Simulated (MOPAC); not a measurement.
Job for MOPAC: PM3 on C2H6GeO (SMILES C=[CH][GeH2][OH]).

```
PM3 1SCF PRECISE CHARGE=0 THREADS=1
C2H6GeO

C     -1.71979417 1     0.27604490 1    -0.41544310 1
C     -0.77323609 1    -0.49150122 1     0.11610440 1
Ge     0.98196187 1     0.19806083 1     0.59606445 1
O      2.25729370 1    -0.66069644 1    -0.33665253 1
H     -1.56310753 1     1.33352484 1    -0.60345718 1
H     -2.69659048 1    -0.11334236 1    -0.68426577 1
H     -0.97698540 1    -1.54497621 1     0.28552188 1
H      1.37008181 1    -0.09297790 1     2.05209544 1
H      1.01110458 1     1.70932024 1     0.27646782 1
H      2.10927170 1    -0.61345670 1    -1.28643539 1
```

Output:

```
*******************************************************************************
 **                                                                           **
 **                              MOPAC v23.2.5                                **
 **                                                                           **
 *******************************************************************************
 ** MOPAC's Digital Object Identifier: https://doi.org/10.5281/zenodo.6511958 **
 **                                                                           **
 ** Please cite the open-source release paper for use of this MOPAC version:  **
 ** J. E. Moussa and J. J. P. Stewart (2026)                                  **
 ** MOPAC: An open-source semiempirical molecular orbital program             **
 ** J. Open Source Softw., 11(119), 8025, https://doi.org/10.21105/joss.08025 **
 *******************************************************************************

                              PM3 CALCULATION RESULTS

 *******************************************************************************
 *  PM3        - The PM3 Hamiltonian to be used
 *
 *
 *
 *                 CHARGE ON SYSTEM = 0
 *
 *
 *
 *  PRECISE    - TIGHTER CRITERIA TO BE USED
 *  1SCF       - DO 1 SCF AND THEN STOP
 *  THREADS=1  - MULTI-THREADING NOT USED
 *  T=         - A TIME OF 172800.0 SECONDS REQUESTED
 *  DUMP=N     - RESTART FILE WRITTEN EVERY 7200.0 SECONDS REQUESTED
 *******************************************************************************
PM3 1SCF PRECISE CHARGE=0 THREADS=1
 C2H6GeO

   ATOM   CHEMICAL          X               Y               Z
  NUMBER   SYMBOL      (ANGSTROMS)     (ANGSTROMS)     (ANGSTROMS)

     1       C         -1.71979417  *   0.27604490  *  -0.41544310  *
     2       C         -0.77323609  *  -0.49150122  *   0.11610440  *
     3      Ge          0.98196187  *   0.19806083  *   0.59606445  *
     4       O          2.25729370  *  -0.66069644  *  -0.33665253  *
     5       H         -1.56310753  *   1.33352484  *  -0.60345718  *
     6       H         -2.69659048  *  -0.11334236  *  -0.68426577  *
     7       H         -0.97698540  *  -1.54497621  *   0.28552188  *
     8       H          1.37008181  *  -0.09297790  *   2.05209544  *
     9       H          1.01110458  *   1.70932024  *   0.27646782  *
    10       H          2.10927170  *  -0.61345670  *  -1.28643539  *



          CARTESIAN COORDINATES

    NO.       ATOM           X           Y           Z

     1         C         -1.7198      0.2760     -0.4154
     2         C         -0.7732     -0.4915      0.1161
     3        Ge          0.9820      0.1981      0.5961
     4         O          2.2573     -0.6607     -0.3367
     5         H         -1.5631      1.3335     -0.6035
     6         H         -2.6966     -0.1133     -0.6843
     7         H         -0.9770     -1.5450      0.2855
     8         H          1.3701     -0.0930      2.0521
     9         H          1.0111      1.7093      0.2765
    10         H          2.1093     -0.6135     -1.2864

  H: (PM3): J. J. P. STEWART, J. COMP. CHEM. 10, 209 (1989).
  C: (PM3): J. J. P. STEWART, J. COMP. CHEM. 10, 209 (1989).
  O: (PM3): J. J. P. STEWART, J. COMP. CHEM. 10, 209 (1989).
 Ge: (PM3): J. J. P. STEWART, J. COMP. CHEM. 12, 320-341 (1991).

           Empirical Formula: C2 H6 O Ge  =    10 atoms



      MOLECULAR POINT GROUP   :   C1


      RHF CALCULATION, NO. OF DOUBLY OCCUPIED LEVELS = 12


 -------------------------------------------------------------------------------
 PM3 1SCF PRECISE CHARGE=0 THREADS=1
 C2H6GeO



     1SCF WAS SPECIFIED, SO BFGS WAS NOT USED
     SCF FIELD WAS ACHIEVED


                              PM3 CALCULATION
                                                       MOPAC v23.2.5 Linux




          FINAL HEAT OF FORMATION =        -22.96158 KCAL/MOL =     -96.07124 KJ/MOL


          COSMO AREA              =        121.45 SQUARE ANGSTROMS
          COSMO VOLUME            =        109.86 CUBIC ANGSTROMS

          IONIZATION POTENTIAL    =         10.496216 EV
          HOMO LUMO ENERGIES (EV) =        -10.496  0.108
          NO. OF FILLED LEVELS    =         12
          MOLECULAR WEIGHT        =        118.6588         POINT GROUP:  C1

          MOLECULAR DIMENSIONS (Angstroms)

            Atom       Atom       Distance
            H     6    O     4     4.99614
            H     7    H     9     3.45509
            H    10    H     8     3.39879


          SCF CALCULATIONS        =          1





   ATOM   CHEMICAL          X               Y               Z
  NUMBER   SYMBOL      (ANGSTROMS)     (ANGSTROMS)     (ANGSTROMS)

     1       C         -1.71979417  *   0.27604490  *  -0.41544310  *
     2       C         -0.77323609  *  -0.49150122  *   0.11610440  *
     3      Ge          0.98196187  *   0.19806083  *   0.59606445  *
     4       O          2.25729370  *  -0.66069644  *  -0.33665253  *
     5       H         -1.56310753  *   1.33352484  *  -0.60345718  *
     6       H         -2.69659048  *  -0.11334236  *  -0.68426577  *
     7       H         -0.97698540  *  -1.54497621  *   0.28552188  *
     8       H          1.37008181  *  -0.09297790  *   2.05209544  *
     9       H          1.01110458  *   1.70932024  *   0.27646782  *
    10       H          2.10927170  *  -0.61345670  *  -1.28643539  *

                             CARTESIAN COORDINATES

   1    C       -1.719794170     0.276044900    -0.415443100
   2    C       -0.773236090    -0.491501220     0.116104400
   3   Ge        0.981961870     0.198060830     0.596064450
   4    O        2.257293700    -0.660696440    -0.336652530
   5    H       -1.563107530     1.333524840    -0.603457180
   6    H       -2.696590480    -0.113342360    -0.684265770
   7    H       -0.976985400    -1.544976210     0.285521880
   8    H        1.370081810    -0.092977900     2.052095440
   9    H        1.011104580     1.709320240     0.276467820
  10    H        2.109271700    -0.613456700    -1.286435390


           Empirical Formula: C2 H6 O Ge  =    10 atoms



      MOLECULAR POINT GROUP   :   C1


                  EIGENVALUES
 -34.96441 -32.44804 -20.37343 -16.71357 -16.37925 -15.08458 -14.13762 -13.12869
 -12.52702 -11.23380 -10.57785 -10.49622   0.10832   0.21505   0.58615   1.30249
   2.78479   3.75302   4.06396   5.17690   5.29362   5.58782


              NET ATOMIC CHARGES AND DIPOLE CONTRIBUTIONS

  ATOM NO.   TYPE          CHARGE      No. of ELECS.   s-Pop       p-Pop
    1          C          -0.118196        4.1182     1.18439     2.93381
    2          C          -0.280889        4.2809     1.24645     3.03444
    3         Ge           0.505619        3.4944     0.76633     2.72805
    4          O          -0.451910        6.4519     1.78726     4.66465
    5          H           0.075998        0.9240     0.92400
    6          H           0.074260        0.9257     0.92574
    7          H           0.096952        0.9030     0.90305
    8          H          -0.024672        1.0247     1.02467
    9          H          -0.068251        1.0683     1.06825
   10          H           0.191090        0.8089     0.80891
 DIPOLE           X         Y         Z       TOTAL
 POINT-CHG.    -1.041     1.036     0.412     1.525
 HYBRID        -0.503    -0.088    -0.749     0.907
 SUM           -1.544     0.948    -0.337     1.843


          ATOMIC ORBITAL ELECTRON POPULATIONS

     Atom    s        px        py        pz
    1  C   1.18439   0.97433   0.99118   0.96830
    2  C   1.24645   1.01512   1.00770   1.01161
    3 Ge   0.76633   0.81040   0.94270   0.97495
    4  O   1.78726   1.61485   1.81360   1.23620
    5  H   0.92400
    6  H   0.92574
    7  H   0.90305
    8  H   1.02467
    9  H   1.06825
   10  H   0.80891

 **********************
 *                    *
 * JOB ENDED NORMALLY *
 *                    *
 **********************




 == MOPAC DONE ==
```

The run finished.

Cost: around 0.03 core-seconds (rough).
